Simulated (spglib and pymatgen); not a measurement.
**Pr2Fe17C3 structure problem**

This cell was written in a non-standard basis with a shifted origin.

```xyz
22
Lattice="-6.3211 1.2234 7.3183 -8.6888 -3.4997 -5.7051 -0.0862 -0.6637 6.5278" Properties=species:S:1:pos:R:3 pbc="T T T"
C     -3.1205    -0.9931     4.1936
C     -6.2811    -0.3814     7.8528
C    -10.5824    -1.7994     1.7363
Fe    -7.5797    -1.1827     9.0078
Fe    -8.2597    -2.8675    -1.2279
Fe    -6.2380    -0.0496     4.5889
Fe    -4.5283    -1.7490     5.2467
Fe   -11.9466    -2.4596     2.9048
Fe    -9.2557    -2.3498     2.9743
Fe    -5.7516     0.7809     9.2545
Fe    -8.5582    -0.8187     4.8205
Fe   -11.9954    -1.9127     7.0262
Fe    -4.0039     0.0560    10.8851
Fe    -6.8105    -1.5437     6.4513
Fe    -7.4649    -2.7429     1.3411
Fe    -6.6702    -2.6184     3.9100
Fe    -1.7127    -0.2371     3.1405
Fe    -4.9825     0.4199     6.6977
Fe    -9.3043    -1.8029     7.0956
Fe   -10.6255    -2.1313     5.0002
Pr    -1.7900    -0.5767     6.3181
Pr    -4.4510    -1.4095     2.0691
```

**Question.** Find the space group, the conventional cell and the occupied Wyckoff positions.

**Answer.** Trigonal, point group -3m, Pearson symbol hR22; the primitive cell holds 22 atoms. Sites, in one of the equivalent choices of origin:

Space group R-3m, hexagonal axes (No. 166); a = b = 8.788 Å, c = 12.484 Å, α = β = 90.00°, γ = 120.00°

```tsv
atom	site	symmetry	x	y	z
Pr	6c	3m	0.0000	0.0000	0.3450
Fe	9d	.2/m	0.5000	0.5000	0.5000
Fe	18f	.2	0.0000	0.2842	0.0000
Fe	18h	.m	0.1607	0.3215	0.1802
Fe	6c	3m	0.0000	0.0000	0.0945
C	9e	.2/m	0.0000	0.5000	0.0000
```

Structure: Materials Project mp-978091, relaxed with DFT. Analysis: spglib and pymatgen, 0.01 Å.
